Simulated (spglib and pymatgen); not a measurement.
Space group Pm-3m (No. 221); a = b = c = 4.0977 Å, α = β = γ = 90.00°

```csv
atom,site,symmetry,x,y,z
Eu,1b,m-3m,0.5000,0.5000,0.5000
Hf,1a,m-3m,0.0000,0.0000,0.0000
O,3d,4/mm.m,0.0000,0.0000,0.5000
```

**Question.** Describe the stacking of atomic layers parallel to (001) and the surface mesh of an ideal cut.

**Answer.** Surface mesh 4.098 Å × 4.098 Å, angle 90.0°, area 16.79 Å². The stacking repeats (up to a lateral shift) every 4.098 Å. Layers (atoms within 0.1 Å grouped), per mesh:

```
layer  height (Å)  atoms  formal charge  gap to next (Å)
-----  ----------  -----  -------------  ---------------
1            0.00   Eu O              0             2.05
2            2.05  Hf O2              0             2.05
```

With formal charges Eu +2, Hf +4, O -2: every layer is neutral, Tasker type I (non-polar).

Coordinates from mp-753781 of the Materials Project (computed, not measured). (spglib and pymatgen; tolerance 0.01 Å.)
